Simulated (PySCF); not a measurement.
Gas-phase reaction: TaOCl₃ + 2 ClO = TaCl₅ + O₃

Computed with PySCF (xtb for GFN2) and rigid-rotor harmonic-oscillator thermochemistry at 1 bar. † marks an energy on the PBE0/def2-TZVP geometry and frequencies; other levels use their own. Open shells (unrestricted): ClO (multiplicity 2, electronic degeneracy 4); the rest are closed-shell singlets. GFN2 has no spin-polarisation term. Spin-orbit splitting is ignored; it lowers the true energy and changes the entropy of ClO. B3LYP is the form with VWN-RPA correlation. Ta: scalar-relativistic def2 core potential, no spin-orbit coupling. The harmonic model lacks anharmonicity and excited electronic states, which grow with temperature; levels with a mode under 35 cm⁻¹ are left out. Strong static correlation: O₃. Soft modes under 120 cm⁻¹ make the harmonic entropy rough for TaOCl₃, TaCl₅.

```csv
level,"ΔE electronic, kJ","ΔH°(298 K), kJ","ΔS°(298 K), J/K","ΔG°(1000 K), kJ"
B3LYP/def2-TZVP†,-4,3,-171,172
BLYP/def2-TZVP†,-25,-18,-171,151
GFN2-xTB,-314,-307,-164,-145
PBE0/def2-SVP†,-100,-93,-171,76
PBE0/def2-TZVP,-32,-25,-171,145
LDA/def2-TZVP†,-152,-145,-171,24
```
ΔH° is lowest at GFN2-xTB and highest at B3LYP/def2-TZVP†. No reference value is set beside these.
